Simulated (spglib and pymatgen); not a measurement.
```cif
data_Ba4O6Pd2
_chemical_formula_sum 'Ba4 Pd2 O6'
_space_group_name_H-M_alt 'Immm'
_space_group_IT_number 71
_space_group_name_Hall '-I 2 2'
_cell_length_a 3.87948
_cell_length_b 4.11502
_cell_length_c 13.37149
_cell_angle_alpha 90.000
_cell_angle_beta 90.000
_cell_angle_gamma 90.000
loop_
_atom_site_label
_atom_site_type_symbol
_atom_site_symmetry_multiplicity
_atom_site_Wyckoff_symbol
_atom_site_fract_x
_atom_site_fract_y
_atom_site_fract_z
_atom_site_occupancy
Ba1 Ba 4 i 0.00000 0.00000 0.35471 1
Pd1 Pd 2 a 0.00000 0.00000 0.00000 1
O1 O 4 i 0.00000 0.00000 0.15421 1
O2 O 2 d 0.00000 0.50000 0.00000 1
```

How many optical modes are there at Γ, of which symmetry, and which show in IR and Raman spectra?

Point group mmm, 6 atoms in the primitive cell, 18 modes. Γ = 2Ag + 2B2g + 2B3g + 4B1u + 4B2u + 4B3u. Acoustic: B1u + B2u + B3u. IR active: 3B1u + 3B2u + 3B3u. Raman active: 2Ag + 2B2g + 2B3g. Silent: none. (Labels as in phonopy's character tables, standard setting.)

Structure: Materials Project mp-29352, relaxed with DFT. Worked out with spglib and pymatgen to 0.01 Å.
